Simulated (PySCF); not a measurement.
Gas-phase reaction: AlCH3 + C4H10 (isobutane) ⇌ AlH(CH3)2 + 3 CH2

Method: PySCF energies plus ideal-gas RRHO corrections (1 bar). † marks an energy on the PBE0/def2-TZVP geometry and frequencies; other levels use their own. Open shells (unrestricted): CH2 (multiplicity 3); the rest are closed-shell singlets. Methyl groups turn as free rotors in AlH(CH3)2. AlCH3, AlH(CH3)2: computed as isolated molecules; such fragments, hydroxides, amides, oligomers or adducts are transient or little studied in the gas. The harmonic model lacks anharmonicity and excited electronic states, which grow with temperature; levels with a mode under 35 cm⁻¹ are left out. Internal rotation in C4H10 (isobutane) is treated as a harmonic vibration of one conformer, which makes the entropy rough.

ΔH° and ΔS° at 298 K: HF/def2-TZVP† 707 kJ, 364 J/K; PBE/def2-SVP 1161 kJ, 365 J/K; PBE0/def2-TZVP 1106 kJ, 364 J/K; r2SCAN/def2-TZVP† 1038 kJ, 364 J/K; LDA/def2-TZVP† 1332 kJ, 364 J/K.

With the heat capacities included, give log10 K (1 bar) at 500, 600, 1000, 1400, 1800 K from HF/def2-TZVP†, PBE/def2-SVP, PBE0/def2-TZVP, r2SCAN/def2-TZVP†, LDA/def2-TZVP†.


```
T (K)  HF/def2-TZVP†  PBE/def2-SVP  PBE0/def2-TZVP  r2SCAN/def2-TZVP†  LDA/def2-TZVP†
-----  -------------  ------------  --------------  -----------------  --------------
500            -54.7        -102.0           -96.2              -89.2          -119.9
600            -42.2         -81.6           -76.9              -71.0           -96.5
1000           -17.2         -40.9           -38.0              -34.5           -49.9
1400            -6.6         -23.6           -21.5              -19.0           -29.9
1800            -0.8         -14.0           -12.4              -10.4           -18.9
```
